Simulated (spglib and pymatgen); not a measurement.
# CaGa in Cmcm

Space group Cmcm (No. 63); a = 4.250 Å, b = 11.333 Å, c = 4.328 Å, α = 90.00°, β = 90.00°, γ = 90.00°

```
atom  site  symmetry       x       y       z
----  ----  --------  ------  ------  ------
Ca      4c       m2m  0.0000  0.3557  0.2500
Ga      4c       m2m  0.0000  0.0650  0.2500
```

All Ca atoms are moved by 0.15 Å along [001], the rest is kept.

**Question.** Give the symmetry of the changed crystal and its independent sites.

**Answer.** Orthorhombic, point group mm2 (order 4, from 8), Pearson symbol oS8. Sites in one of the equivalent settings:

Space group Cmc2₁ (No. 36); a = 4.2495 Å, b = 11.3326 Å, c = 4.3282 Å, α = β = γ = 90.00°

| atom | site | symmetry | x | y | z |
|---|---|---|---|---|---|
| Ca | 4a | m.. | 0.0000 | 0.3557 | 0.2847 |
| Ga | 4a | m.. | 0.0000 | 0.0650 | 0.2500 |

The structure is the DFT-relaxed one (GGA, GGA+U or r2SCAN) of Materials Project entry mp-6914. (spglib and pymatgen; tolerance 0.01 Å.)
